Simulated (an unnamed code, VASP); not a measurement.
## CaNiSn (CaNiSn in the AlB2 type) in two plane-wave programs

Wanted: the spread between two codes on one cell, functional and k mesh. The cell is generated by rule, not measured, and may not be a known phase. The cell is taken from a series of runs on this material, whose earlier steps may have relaxed, scaled, displaced or heated it; both programs get it as it stands.

Calculated with the unnamed code; plane waves, with VASP 6.6.1 beside it; PBE.

The structure was built from a prototype and need not be the compound's stable phase.

### 1. The starting structure

Symmetry: P-6m2, No. 187, hexagonal system. Conventional cell: a = 4.468 Å, b = 4.468 Å, c = 3.897 Å, α = 90.00°, β = 90.00°, γ = 120.00°. Nearest to Ca lie 6 Sn at 3.23 Å and 6 Ni at 3.23 Å. Sn has 3 Ni at 2.58 Å and 6 Ca at 3.23 Å nearest. Nearest to Ni lie 3 Sn at 2.58 Å and 6 Ca at 3.23 Å. Farther neighbours are not listed.

Coordinates:

```cif
data_structure
_symmetry_space_group_name_H-M 'P 1'
_symmetry_Int_Tables_number 1
_cell_length_a 4.4685
_cell_length_b 4.4685
_cell_length_c 3.8972
_cell_angle_alpha 90.000
_cell_angle_beta 90.000
_cell_angle_gamma 120.000
_cell_volume 67.39
loop_
_atom_site_label
_atom_site_type_symbol
_atom_site_fract_x
_atom_site_fract_y
_atom_site_fract_z
_atom_site_occupancy
Ca1 Ca 0.00000 0.00000 0.00000 1
Sn2 Sn 0.33333 0.66667 0.50000 1
Ni3 Ni 0.66667 0.33333 0.50000 1
```

### 2. VASP: zone-centre phonons, PBE

Second derivatives magnify differences that forces hide, and they need a tight electronic threshold.

Lines of VASP's logs that name or quote its potential files are left out.

Contents of INCAR:

```
SYSTEM = CaNiSn
PREC = Accurate
ENCUT = 600
EDIFF = 1E-08
NELM = 120
ISMEAR = 1
SIGMA = 0.2
LREAL = .FALSE.
ALGO = Normal
GGA = PE
NBANDS = 23
LASPH = .TRUE.
LORBIT = 11
LWAVE = .FALSE.
LCHARG = .FALSE.
ISIF = 2
IBRION = 8
GGA_COMPAT = .FALSE.
KPAR = 2
```

Contents of POSCAR:

```
CaNiSn
1.0
    4.4684789302     -0.0000028843      0.0000000000
   -2.2342369672      3.8698177120      0.0000000000
    0.0000000000      0.0000000000      3.8971982889
Ca Sn Ni
1 1 1
Direct
    0.0000000000      0.0000000000      0.0000000000
    0.3333333333      0.6666666667      0.5000000000
    0.6666666667      0.3333333333      0.5000000000
```

Contents of KPOINTS:

```
Automatic mesh
0
Gamma
4 4 4
0 0 0
```

The projector-augmented-wave data sets are Ca_sv, Sn_d and Ni (PBE family, release 64).

Started as:

```
$ mpirun -np 2 vasp_std
```

Numbers of over 12 decimals in the logs are rounded to 6 here.

What it wrote:

```text
[banner, memory and clock lines left out]
running    2 mpi-ranks, on    1 nodes
 distrk:  each k-point on    1 cores,    2 groups
 distr:  one band on    1 cores,    1 groups

 POSCAR found type information on POSCAR CaSnNi
 POSCAR found :  3 types and       3 ions
 LDA part: xc-table for (Slater+PW92), standard interpolation
 POSCAR, INCAR and KPOINTS ok, starting setup
 FFT: planning ... GRIDC
 FFT: planning ... GRID_SOFT
 FFT: planning ... GRID
 WAVECAR not read
 entering main loop
       N       E                     dE             d eps       ncg     rms          rms(c)
DAV:   1     0.314499129240E+03    0.31450E+03   -0.18457E+04   552   0.217E+03
DAV:   2     0.110516001316E+02   -0.30345E+03   -0.29507E+03   559   0.487E+02
DAV:   3    -0.125194224362E+02   -0.23571E+02   -0.23113E+02   699   0.141E+02
DAV:   4    -0.135733824320E+02   -0.10540E+01   -0.10517E+01   905   0.263E+01
DAV:   5    -0.136075469604E+02   -0.34165E-01   -0.34154E-01   811   0.385E+00    0.128E+01
DAV:   6    -0.206604579600E+02   -0.70529E+01   -0.54098E+01   612   0.873E+01    0.255E+01
DAV:   7    -0.130931962788E+02    0.75673E+01   -0.15755E+01   650   0.509E+01    0.706E+00
DAV:   8    -0.124985876520E+02    0.59461E+00   -0.23027E+00   740   0.154E+01    0.226E+00
DAV:   9    -0.124767517961E+02    0.21836E-01   -0.24726E-01   821   0.345E+00    0.337E-01
DAV:  10    -0.124779290208E+02   -0.11772E-02   -0.18196E-02   839   0.873E-01    0.214E-01
DAV:  11    -0.124779608607E+02   -0.31840E-04   -0.12131E-03   762   0.298E-01    0.781E-02
DAV:  12    -0.124780134478E+02   -0.52587E-04   -0.10853E-04   737   0.887E-02    0.286E-02
DAV:  13    -0.124779981674E+02    0.15280E-04   -0.45174E-05   804   0.804E-02    0.660E-03
DAV:  14    -0.124779984262E+02   -0.25881E-06   -0.42275E-06   714   0.196E-02    0.292E-03
DAV:  15    -0.124779985899E+02   -0.16371E-06   -0.47876E-07   795   0.654E-03    0.155E-03
DAV:  16    -0.124779984837E+02    0.10620E-06   -0.64312E-08   744   0.297E-03    0.393E-04
DAV:  17    -0.124779984728E+02    0.10917E-07   -0.59311E-09   444   0.798E-04    0.129E-04
DAV:  18    -0.124779984643E+02    0.84719E-08   -0.16456E-09   430   0.394E-04
   1 F= -.12477998E+02 E0= -.12480026E+02  d E =0.608376E-02
 Linear response reoptimize wavefunctions to high precision
DAV:   1    -0.124779984639E+02    0.48794E-09   -0.43128E-10   430   0.247E-04
DAV:   2    -0.124779984639E+02   -0.29104E-10   -0.13621E-10   395   0.110E-04
 Linear response DOF=           6
 Linear response progress:
  Degree of freedom:   1/  6
       N       E                     dE             d eps       ncg     rms          rms(c)
RMM:   1    -0.472274194351E+00   -0.47227E+00    0.17687E+00  1572   0.108E+01
RMM:   2    -0.414060947591E+00    0.58213E-01   -0.13996E-01  2699   0.243E+00    0.166E-01
RMM:   3    -0.415741184526E+00   -0.16802E-02   -0.17403E-02  3190   0.545E-01    0.124E-01
RMM:   4    -0.416643091471E+00   -0.90191E-03   -0.44556E-03  3446   0.240E-01    0.598E-02
RMM:   5    -0.416841088279E+00   -0.19800E-03   -0.92778E-04  3585   0.113E-01    0.134E-02
RMM:   6    -0.416880581541E+00   -0.39493E-04   -0.27440E-04  3195   0.621E-02    0.180E-02
RMM:   7    -0.416873012525E+00    0.75690E-05   -0.80624E-05  3245   0.373E-02    0.603E-03
RMM:   8    -0.416828162152E+00    0.44850E-04   -0.36482E-05  3553   0.222E-02    0.775E-03
RMM:   9    -0.416840590893E+00   -0.12429E-04   -0.21336E-05  3360   0.147E-02    0.441E-03
RMM:  10    -0.416828283103E+00    0.12308E-04   -0.15915E-05  3562   0.966E-03    0.122E-03
RMM:  11    -0.416824794918E+00    0.34882E-05   -0.10952E-05  3617   0.694E-03    0.349E-04
RMM:  12    -0.416825427891E+00   -0.63297E-06   -0.77737E-06  3690   0.540E-03    0.468E-04
RMM:  13    -0.416825678894E+00   -0.25100E-06   -0.66366E-06  3745   0.439E-03    0.435E-04
RMM:  14    -0.416825174491E+00    0.50440E-06   -0.63523E-06  3614   0.378E-03    0.305E-04
RMM:  15    -0.416825265602E+00   -0.91111E-07   -0.51256E-06  3283   0.340E-03    0.169E-04
RMM:  16    -0.416825945435E+00   -0.67983E-06   -0.43905E-06  3561   0.291E-03    0.648E-05
RMM:  17    -0.416826010751E+00   -0.65317E-07   -0.36023E-06  3702   0.256E-03    0.770E-05
RMM:  18    -0.416825939470E+00    0.71281E-07   -0.29160E-06  3435   0.229E-03    0.103E-04
RMM:  19    -0.416826044457E+00   -0.10499E-06   -0.26098E-06  3717   0.204E-03    0.117E-04
RMM:  20    -0.416826239741E+00   -0.19528E-06   -0.19447E-06  3575   0.183E-03    0.113E-04
RMM:  21    -0.416826577764E+00   -0.33802E-06   -0.17710E-06  3481   0.166E-03    0.888E-05
RMM:  22    -0.416826615858E+00   -0.38094E-07   -0.14138E-06  3516   0.149E-03    0.104E-04
 first order change of Fermi-energy  -0.94738E-05
 force on displaced ion       1 direction 1 :  -3.089  -0.001   0.000
 Linear response progress:
  Degree of freedom:   2/  6
       N       E                     dE             d eps       ncg     rms          rms(c)
RMM:   1    -0.448759275023E+00   -0.44876E+00    0.20992E+00   700   0.110E+01
RMM:   2    -0.406837778143E+00    0.41921E-01   -0.11624E-01  1118   0.203E+00    0.179E-01
RMM:   3    -0.408667799901E+00   -0.18300E-02   -0.15598E-02  1310   0.479E-01    0.135E-01
RMM:   4    -0.409438616942E+00   -0.77082E-03   -0.34558E-03  1385   0.207E-01    0.632E-02
[...]
RMM:   9    -0.222841680381E+00    0.32236E-06   -0.21418E-06  3483   0.322E-03    0.491E-04
RMM:  10    -0.222840416145E+00    0.12642E-05   -0.22093E-06  3521   0.192E-03    0.111E-04
RMM:  11    -0.222840697136E+00   -0.28099E-06   -0.24176E-06  3634   0.119E-03    0.381E-05
RMM:  12    -0.222840833268E+00   -0.13613E-06   -0.13704E-06  3667   0.795E-04    0.218E-05
RMM:  13    -0.222840978220E+00   -0.14495E-06   -0.11661E-06  3653   0.562E-04    0.140E-05
RMM:  14    -0.222841011540E+00   -0.33320E-07   -0.89053E-07  3630   0.419E-04    0.470E-06
RMM:  15    -0.222841041155E+00   -0.29615E-07   -0.64968E-07  3702   0.327E-04    0.426E-06
RMM:  16    -0.222841082586E+00   -0.41431E-07   -0.58489E-07  3635   0.266E-04    0.341E-06
RMM:  17    -0.222841104046E+00   -0.21460E-07   -0.32534E-07  3630   0.225E-04    0.205E-06
RMM:  18    -0.222841108906E+00   -0.48596E-08   -0.28311E-07  3619   0.195E-04    0.263E-06
RMM:  19    -0.222841127173E+00   -0.18268E-07   -0.19816E-07  3532   0.172E-04    0.135E-06
RMM:  20    -0.222841142468E+00   -0.15294E-07   -0.17034E-07  3590   0.155E-04    0.755E-07
RMM:  21    -0.222841140457E+00    0.20105E-08   -0.13223E-07  3484   0.141E-04    0.126E-06
RMM:  22    -0.222841142608E+00   -0.21508E-08   -0.10306E-07  3243   0.130E-04    0.192E-06
RMM:  23    -0.222841137712E+00    0.48957E-08   -0.97140E-08  3263   0.120E-04    0.350E-06
 first order change of Fermi-energy   0.22471E-03
 force on displaced ion       2 direction 1 :  -7.500  -0.000   0.000
 Linear response progress:
  Degree of freedom:   4/  6
       N       E                     dE             d eps       ncg     rms          rms(c)
RMM:   1    -0.213101150602E+00   -0.21310E+00    0.83487E-01   737   0.122E+01
RMM:   2    -0.217892884162E+00   -0.47917E-02   -0.17115E-02  1057   0.803E-01    0.542E-02
RMM:   3    -0.218172344383E+00   -0.27946E-03   -0.18777E-03  1161   0.262E-01    0.215E-02
RMM:   4    -0.218257881929E+00   -0.85538E-04   -0.20695E-04  1272   0.906E-02    0.134E-02
RMM:   5    -0.218316836729E+00   -0.58955E-04   -0.36716E-05  1182   0.398E-02    0.105E-02
RMM:   6    -0.218319307418E+00   -0.24707E-05   -0.10134E-05  1207   0.218E-02    0.415E-03
RMM:   7    -0.218312324007E+00    0.69834E-05   -0.45727E-06  1376   0.837E-03    0.162E-03
RMM:   8    -0.218306503033E+00    0.58210E-05   -0.16089E-06  1406   0.443E-03    0.334E-04
RMM:   9    -0.218304380021E+00    0.21230E-05   -0.68628E-07  1412   0.245E-03    0.182E-04
RMM:  10    -0.218301768879E+00    0.26111E-05   -0.30465E-07  1441   0.152E-03    0.762E-05
RMM:  11    -0.218301755554E+00    0.13325E-07   -0.31286E-07  1454   0.976E-04    0.211E-05
RMM:  12    -0.218301660614E+00    0.94940E-07   -0.20922E-07  1527   0.679E-04    0.125E-05
RMM:  13    -0.218301457958E+00    0.20266E-06    0.32167E-08  1475   0.504E-04    0.110E-05
RMM:  14    -0.218301467670E+00   -0.97124E-08    0.12470E-08  1453   0.392E-04    0.462E-06
 first order change of Fermi-energy   0.32962E-03
 force on displaced ion       2 direction 3 :   0.000  -0.000  -4.244
 Linear response progress:
  Degree of freedom:   5/  6
       N       E                     dE             d eps       ncg     rms          rms(c)
RMM:   1    -0.189703419998E+00   -0.18970E+00   -0.10564E-01  2545   0.213E+00
RMM:   2    -0.187812295747E+00    0.18911E-02   -0.63179E-03  2226   0.524E-01    0.107E-01
RMM:   3    -0.188045872477E+00   -0.23358E-03   -0.67940E-04  2563   0.166E-01    0.613E-02
RMM:   4    -0.188337298809E+00   -0.29143E-03   -0.18543E-04  2889   0.736E-02    0.139E-02
RMM:   5    -0.188397123273E+00   -0.59824E-04   -0.53742E-05  3069   0.301E-02    0.861E-03
RMM:   6    -0.188395235506E+00    0.18878E-05   -0.13289E-05  3019   0.151E-02    0.364E-03
RMM:   7    -0.188378015080E+00    0.17220E-04   -0.40866E-06  3203   0.732E-03    0.903E-04
RMM:   8    -0.188379124789E+00   -0.11097E-05   -0.33393E-06  3346   0.339E-03    0.326E-04
RMM:   9    -0.188376255699E+00    0.28691E-05    0.17303E-06  3485   0.168E-03    0.147E-04
RMM:  10    -0.188376371952E+00   -0.11625E-06   -0.17858E-06  3488   0.906E-04    0.697E-05
RMM:  11    -0.188375961272E+00    0.41068E-06    0.72282E-07  3491   0.515E-04    0.267E-05
RMM:  12    -0.188375972079E+00   -0.10807E-07   -0.79356E-07  3654   0.300E-04    0.137E-05
RMM:  13    -0.188375926065E+00    0.46013E-07    0.39613E-07  3621   0.186E-04    0.797E-06
RMM:  14    -0.188375926575E+00   -0.50943E-09   -0.34864E-07  3701   0.116E-04    0.197E-06
RMM:  15    -0.188375924073E+00    0.25022E-08    0.14776E-07  3637   0.776E-05    0.347E-06
RMM:  16    -0.188375922465E+00    0.16078E-08   -0.12443E-07  3544   0.553E-05    0.137E-06
RMM:  17    -0.188375915580E+00    0.68848E-08    0.62884E-08  3503   0.435E-05    0.152E-06
 first order change of Fermi-energy  -0.12908E-03
 force on displaced ion       3 direction 1 :  -5.043  -0.000   0.000
 Linear response progress:
  Degree of freedom:   6/  6
       N       E                     dE             d eps       ncg     rms          rms(c)
RMM:   1    -0.190046838643E+00   -0.19005E+00   -0.10321E-01  1108   0.176E+00
RMM:   2    -0.189383535375E+00    0.66330E-03   -0.58332E-03   986   0.409E-01    0.117E-01
RMM:   3    -0.189414399140E+00   -0.30864E-04   -0.43860E-04  1106   0.115E-01    0.711E-02
RMM:   4    -0.189726656549E+00   -0.31226E-03   -0.24557E-04  1154   0.795E-02    0.140E-02
RMM:   5    -0.189742317524E+00   -0.15661E-04   -0.64653E-05  1204   0.373E-02    0.131E-02
RMM:   6    -0.189750211507E+00   -0.78940E-05   -0.19299E-05  1188   0.180E-02    0.431E-03
RMM:   7    -0.189750747144E+00   -0.53564E-06   -0.62416E-06  1303   0.870E-03    0.110E-03
RMM:   8    -0.189746437691E+00    0.43095E-05   -0.15128E-06  1342   0.373E-03    0.672E-04
RMM:   9    -0.189738225923E+00    0.82118E-05   -0.41171E-07  1378   0.186E-03    0.155E-04
RMM:  10    -0.189738237766E+00   -0.11844E-07    0.10739E-07  1405   0.903E-04    0.698E-05
RMM:  11    -0.189738445841E+00   -0.20807E-06   -0.46819E-07  1447   0.450E-04    0.390E-05
RMM:  12    -0.189738430229E+00    0.15612E-07    0.30598E-07  1440   0.253E-04    0.257E-05
RMM:  13    -0.189738568445E+00   -0.13822E-06   -0.20579E-07  1431   0.159E-04    0.122E-05
RMM:  14    -0.189738551896E+00    0.16550E-07    0.79104E-08  1516   0.100E-04    0.102E-05
RMM:  15    -0.189738559230E+00   -0.73339E-08   -0.98818E-08  1472   0.740E-05    0.328E-06
 first order change of Fermi-energy   0.88201E-03
 force on displaced ion       3 direction 3 :   0.000   0.000  -2.317
 Linear response finished
```

OUTCAR, selected parts (step 2):

```text
ion  position               nearest neighbor table
   1  0.000  0.000  0.000-   2 3.23   2 3.23   2 3.23   2 3.23   2 3.23   2 3.23
   2  0.333  0.667  0.500-   3 2.58   3 2.58   3 2.58   1 3.23   1 3.23   1 3.23   1 3.23   1 3.23
                             1 3.23
   3  0.667  0.333  0.500-   2 2.58   2 2.58   2 2.58

  LATTYP: Found a hexagonal cell.
 ALAT       =     4.4684789302
 C/A-ratio  =     0.8721532203

 Subroutine GETGRP returns: Found 12 space group operations
 (whereof 12 operations were pure point group operations)

The static configuration has the point symmetry D_3h.

 Found     12 irreducible k-points:

   k-points           NKPTS =     12   k-points in BZ     NKDIM =     12   number of bands    NBANDS=     23

   dimension x,y,z NGX =    36 NGY =   36 NGZ =   32
   dimension x,y,z NGXF=    72 NGYF=   72 NGZF=   64

   ENCUT  =  600.0 eV  44.10 Ry    6.64 a.u.   8.92  8.92  7.78*2*pi/ulx,y,z

   NELECT =      34.0000    total number of electrons

 k-points in reciprocal lattice and weights: Automatic mesh
   0.00000000  0.00000000  0.00000000       0.016
   0.25000000  0.00000000  0.00000000       0.094
   0.50000000  0.00000000  0.00000000       0.047
   0.25000000  0.25000000  0.00000000       0.094
   0.00000000  0.00000000  0.25000000       0.031
   0.25000000  0.00000000  0.25000000       0.188
   0.50000000  0.00000000  0.25000000       0.094
   0.25000000  0.25000000  0.25000000       0.188
   0.00000000  0.00000000  0.50000000       0.016
   0.25000000  0.00000000  0.50000000       0.094
   0.50000000  0.00000000  0.50000000       0.047
   0.25000000  0.25000000  0.50000000       0.094

 average (electrostatic) potential at core
       1 -43.8222       2-100.6408       3 -84.9311

  Total       -0.3382983     -0.3382983      1.1585412     -0.0000000     -0.0000000      0.0000000
  in kB       -8.0428102     -8.0428102     27.5435231     -0.0000000     -0.0000000      0.0000000
  external PRESSURE =       3.8193009 kB  Pullay stress =       0.0000000 kB

  energy-cutoff  :      600.00
  volume of cell :       67.39
      direct lattice vectors                 reciprocal lattice vectors
     4.468478930 -0.000002884  0.000000000     0.223789882  0.129204956  0.000000000
    -2.234236967  3.869817712  0.000000000     0.000000167  0.258410201  0.000000000
     0.000000000  0.000000000  3.897198289     0.000000000  0.000000000  0.256594591

 POSITION                                       TOTAL-FORCE (eV/Angst)
 -----------------------------------------------------------------------------------
      0.00000      0.00000      0.00000         0.000000     -0.000000      0.000000
      0.00000      2.57988      1.94860        -0.000000      0.000000      0.000000
      2.23424      1.28994      1.94860         0.000000     -0.000000      0.000000
 -----------------------------------------------------------------------------------
    total drift:                                0.000001     -0.000000     -0.000000

 Eigenvectors and eigenvalues of the dynamical matrix
 ----------------------------------------------------

   1 f  =    5.846964 THz    36.737558 2PiTHz  195.033725 cm-1    24.181089 meV
             X         Y         Z           dx          dy          dz
      0.000000  0.000000  0.000000    -0.142394   -0.326543   -0.000000
      0.000002  2.579878  1.948599     0.266910    0.612088   -0.000000
      2.234240  1.289937  1.948599    -0.261256   -0.599121    0.000000

   2 f  =    5.846964 THz    36.737558 2PiTHz  195.033725 cm-1    24.181089 meV
             X         Y         Z           dx          dy          dz
      0.000000  0.000000  0.000000     0.326543   -0.142394   -0.000000
      0.000002  2.579878  1.948599    -0.612088    0.266910    0.000000
      2.234240  1.289937  1.948599     0.599121   -0.261256    0.000000

   3 f  =    5.301405 THz    33.309711 2PiTHz  176.835841 cm-1    21.924840 meV
             X         Y         Z           dx          dy          dz
      0.000000  0.000000  0.000000     0.000000   -0.000000    0.892903
      0.000002  2.579878  1.948599    -0.000000   -0.000000   -0.434317
      2.234240  1.289937  1.948599     0.000000    0.000000   -0.118717

   4 f  =    4.592409 THz    28.854959 2PiTHz  153.186286 cm-1    18.992670 meV
             X         Y         Z           dx          dy          dz
      0.000000  0.000000  0.000000    -0.331424   -0.759966    0.000000
      0.000002  2.579878  1.948599     0.038660    0.088648    0.000000
      2.234240  1.289937  1.948599     0.220134    0.504776    0.000000

   5 f  =    4.592409 THz    28.854959 2PiTHz  153.186286 cm-1    18.992670 meV
             X         Y         Z           dx          dy          dz
      0.000000  0.000000  0.000000     0.759966   -0.331424    0.000000
      0.000002  2.579878  1.948599    -0.088648    0.038660   -0.000000
      2.234240  1.289937  1.948599    -0.504776    0.220134    0.000000

   6 f  =    3.596612 THz    22.598182 2PiTHz  119.970074 cm-1    14.874387 meV
             X         Y         Z           dx          dy          dz
      0.000000  0.000000  0.000000     0.000000    0.000000   -0.138226
      0.000002  2.579878  1.948599     0.000000    0.000000   -0.515356
      2.234240  1.289937  1.948599    -0.000000    0.000000    0.845755

   7 f/i=    0.004803 THz     0.030178 2PiTHz    0.160208 cm-1     0.019863 meV
             X         Y         Z           dx          dy          dz
      0.000000  0.000000  0.000000     0.000000   -0.000000    0.428507
      0.000002  2.579878  1.948599    -0.000000   -0.000000    0.738767
      2.234240  1.289937  1.948599     0.000000    0.000000    0.520197

   8 f/i=    0.009005 THz     0.056580 2PiTHz    0.300374 cm-1     0.037242 meV
             X         Y         Z           dx          dy          dz
      0.000000  0.000000  0.000000    -0.274149    0.332486    0.000000
      0.000002  2.579878  1.948599    -0.469543    0.569459   -0.000000
      2.234240  1.289937  1.948599    -0.330284    0.400567    0.000000

   9 f/i=    0.009005 THz     0.056580 2PiTHz    0.300374 cm-1     0.037242 meV
             X         Y         Z           dx          dy          dz
      0.000000  0.000000  0.000000    -0.332486   -0.274149    0.000000
      0.000002  2.579878  1.948599    -0.569459   -0.469543   -0.000000
      2.234240  1.289937  1.948599    -0.400567   -0.330284    0.000000

 ELASTIC MODULI CONTR FROM IONIC RELAXATION (kBar)
 Direction    XX          YY          ZZ          XY          YZ          ZX
 --------------------------------------------------------------------------------
 XX        -215.7314    215.7314      0.0000     -0.0000      0.0000      0.0000
 YY         215.7314   -215.7314     -0.0000     -0.0000     -0.0000     -0.0000
 ZZ           0.0000     -0.0000     -0.0000     -0.0000     -0.0000     -0.0000
 XY          -0.0000     -0.0000     -0.0000   -215.7314     -0.0000      0.0000
 YZ           0.0000     -0.0000     -0.0000     -0.0000     -0.0000     -0.0000
 ZX           0.0000     -0.0000     -0.0000      0.0000     -0.0000     -0.0000
 --------------------------------------------------------------------------------
```

This run has no spin polarisation, so a moment on Ni, if there is one, isn't seen. The k-mesh is coarse for a metal.

(Part 1 of 2 ends here.)

[Lines on the potential files, build, host, timing and source positions are cut from VASP's logs without a mark.]

[Logs are printed without paths, hosts, clocks, repeated set-up lines and the standing remarks that a program may print on its own settings, such as how far it seeks lower states.]

[Hosts, paths, dates, database ids (printed as entryN), source tags and the programs' standing remarks are cut or masked in the printed files.]

[VASP runs that did not converge can be left out without a line of their own.]
